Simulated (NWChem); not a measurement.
System meant: CH$_{4}$OSZn; SMILES C[S][Zn][OH]

NWChem input:

```
start job
memory heap 200 mb stack 900 mb global 1100 mb
geometry units angstroms noautoz
  Zn    -0.193876    -0.865699    -0.238010
  O     -0.662420    -2.585224    -0.367777
  H     -0.561452    -3.050039     0.483699
  S      0.358858     1.234517    -0.250808
  C     -1.284172     2.008800     0.073431
  H     -2.019864     1.780824    -0.721698
  H     -1.114007     3.102987     0.081099
  H     -1.699010     1.718970     1.058094
end
basis spherical
  * library def2-svp
end
dft
  odft
  mult 2
  xc xpbe96 cpbe96
  iterations 150
  mulliken
end
task dft energy
```

End of the output:

```
                                 NWChem DFT Module
                                 -----------------

 Summary of "ao basis" -> "ao basis" (spherical)
 ------------------------------------------------------------------------------
       Tag                 Description            Shells   Functions and Types
 ---------------- ------------------------------  ------  ---------------------
 Zn                         def2-svp                11       31   5s3p2d1f
 O                          def2-svp                 6       14   3s2p1d
 H                          def2-svp                 3        5   2s1p
 S                          def2-svp                 8       18   4s3p1d
 C                          def2-svp                 6       14   3s2p1d

 Summary of "ao basis" -> "ao basis" (spherical)
 ------------------------------------------------------------------------------
       Tag                 Description            Shells   Functions and Types
 ---------------- ------------------------------  ------  ---------------------
 Zn                         def2-svp                11       31   5s3p2d1f
 O                          def2-svp                 6       14   3s2p1d
 H                          def2-svp                 3        5   2s1p
 S                          def2-svp                 8       18   4s3p1d
 C                          def2-svp                 6       14   3s2p1d

  number of electrons :                   64
  multiplicity        :                    2
 ------------------------------------------------------------------------
  no. of electrons and multiplicity not compatible                  64
 ------------------------------------------------------------------------
 ------------------------------------------------------------------------
  current input line :
    23: task dft energy
 ------------------------------------------------------------------------
 ------------------------------------------------------------------------
 There is an error in the input file
 ------------------------------------------------------------------------
 For more information see the NWChem manual at https://nwchemgit.github.io

0: no. of electrons and multiplicity not compatible:Received an Error in Communication
```

Problem. Find the fault in this run and fix the input.

Solution. The program refused the input. Cause: the multiplicity doesn't fit the number of electrons (an even count wants an odd multiplicity, and the reverse). This input runs:
```
start job
memory heap 200 mb stack 900 mb global 1100 mb
geometry units angstroms noautoz
  Zn    -0.193876    -0.865699    -0.238010
  O     -0.662420    -2.585224    -0.367777
  H     -0.561452    -3.050039     0.483699
  S      0.358858     1.234517    -0.250808
  C     -1.284172     2.008800     0.073431
  H     -2.019864     1.780824    -0.721698
  H     -1.114007     3.102987     0.081099
  H     -1.699010     1.718970     1.058094
end
basis spherical
  * library def2-svp
end
dft
  xc xpbe96 cpbe96
  iterations 150
  mulliken
end
task dft energy
```
It converges to -2292.30553 Ha (PBE/def2-SVP).
